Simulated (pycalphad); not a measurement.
An equivalent pycalphad script:

```python
from pycalphad import Database, equilibrium, calculate, variables as v
import numpy as np
db = Database('COST507.tdb')
comps = ['ZN', 'CR', 'VA']
phases = ['BCC_A2', 'CRZN13', 'CRZN17', 'HCP_ZN', 'LIQUID']
eq = equilibrium(db, comps, phases, {v.X('CR'): 0.304, v.T: np.arange(1450, 349, -50), v.P: 101325, v.N: 1}, output=['HM', 'SM'])
```

CALPHAD calculation (pycalphad, COST 507 light-alloy database (1999)), 1 atm. No gas phase is included, though pure Zn would boil below 1450 K. The data set is of 1999 and partly superseded. Amounts are mole fractions of atoms. Diffusion is slow at the low end, where real alloys seldom reach equilibrium.

Results at three of the temperatures:

```
T = 850.00 K, P = 101325 Pa, N = 1 mol of atoms
G = -40881 J/mol, H = 20782 J/mol, S = 72.54 J/(mol K)  (SER reference)
chemical potentials (J/mol): Zn -46223, Cr -28650
phase             fraction      x(Zn)      x(Cr)
LIQUID              0.7015     0.9922     0.0078
BCC_A2              0.2985   4.67e-05     1.0000
```

```
T = 450.00 K, P = 101325 Pa, N = 1 mol of atoms
G = -17631 J/mol, H = 3371 J/mol, S = 46.67 J/(mol K)  (SER reference)
chemical potentials (J/mol): Zn -20349, Cr -11407
phase             fraction      x(Zn)      x(Cr)
CRZN13              0.7495     0.9286     0.0714
BCC_A2              0.2505   3.39e-05     1.0000
```

```
T = 400.00 K, P = 101325 Pa, N = 1 mol of atoms
G = -15373 J/mol, H = 2062 J/mol, S = 43.59 J/(mol K)  (SER reference)
chemical potentials (J/mol): Zn -17809, Cr -9796
phase             fraction      x(Zn)      x(Cr)
CRZN13              0.7495     0.9286     0.0714
BCC_A2              0.2505      3e-05     1.0000
```

Changes of the phase set, refined by bisection:

| T (K) | phases above | phases below |
|---|---|---|
| 763 ± 1 | bcc + liquid | bcc + CRZN13 |

Database names, with the compositions (at.%) that they take in these runs: CRZN13: Zn 93 Cr 7. BCC_A2 is bcc.
